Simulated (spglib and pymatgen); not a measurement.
```cif
data_C8Ba8F4Mg2N16
_chemical_formula_sum 'Ba8 Mg2 C8 N16 F4'
_space_group_name_H-M_alt 'P21/c'
_space_group_IT_number 14
_space_group_name_Hall '-P 2ybc'
_cell_length_a 8.49185
_cell_length_b 8.63994
_cell_length_c 8.55689
_cell_angle_alpha 90.000
_cell_angle_beta 109.065
_cell_angle_gamma 90.000
loop_
_atom_site_label
_atom_site_type_symbol
_atom_site_symmetry_multiplicity
_atom_site_Wyckoff_symbol
_atom_site_fract_x
_atom_site_fract_y
_atom_site_fract_z
_atom_site_occupancy
Ba1 Ba 4 e 0.21100 0.33280 0.08720 1
Ba2 Ba 4 e 0.24390 0.82880 0.24310 1
Mg1 Mg 2 b 0.50000 0.50000 0.50000 1
C1 C 4 e 0.49480 0.14540 0.35430 1
C2 C 4 e 0.07650 0.55500 0.34030 1
N1 N 4 e 0.50100 0.04430 0.25420 1
N2 N 4 e 0.48940 0.24850 0.45290 1
N3 N 4 e 0.78280 0.00090 0.08950 1
N4 N 4 e 0.06190 0.11260 0.23320 1
F1 F 4 e 0.12970 0.63080 0.00230 1
```

Problem. List the strongest reflections for neutron radiation (λ = 1.5401 Å).

Solution. Simulated powder pattern, neutron, λ = 1.5401 Å (kinematic, ideal powder, no thermal factors, coherent scattering alone; the 30 strongest lines at most, above 1 %, up to 2θ = 90°):

```
2θ (°)  d (Å)  I/Imax (%)             hkl
------  -----  ----------  --------------
22.13   4.013          36           (200)
23.32   3.810          45           (021)
23.50   3.781          24        (-1 1 2)
29.62   3.012          28           (112)
29.71   3.004          50        (-2 2 1)
32.98   2.713          50           (031)
33.04   2.708         100        (-1 1 3)
33.07   2.706          71        (-2 2 2)
33.46   2.675          57           (300)
34.75   2.579          38           (122)
34.83   2.573          59           (221)
35.16   2.549          31        (-3 1 2)
37.80   2.378          23           (212)
39.53   2.277          15        (-2 2 3)
39.66   2.270          15        (-3 2 2)
43.31   2.087          23           (041)
43.33   2.086          21           (140)
44.85   2.019          16        (-3 3 1)
45.14   2.007          28           (400)
47.49   1.912          23  (-1 2 4)+(213)
53.40   1.714          14        (-1 3 4)
57.34   1.605          17  (500)+(-5 1 3)
60.99   1.518          39        (-1 4 4)
61.69   1.502          16        (-4 4 2)
66.52   1.404          18           (521)
69.24   1.355          17           (260)
69.38   1.353          22        (-4 4 4)
69.86   1.345          17        (-6 2 2)
74.11   1.278          14        (-2 3 6)
84.38   1.147          27           (700)
```

Coordinates from mp-1201360 of the Materials Project (computed, not measured). By spglib and pymatgen, symprec 0.01 Å.
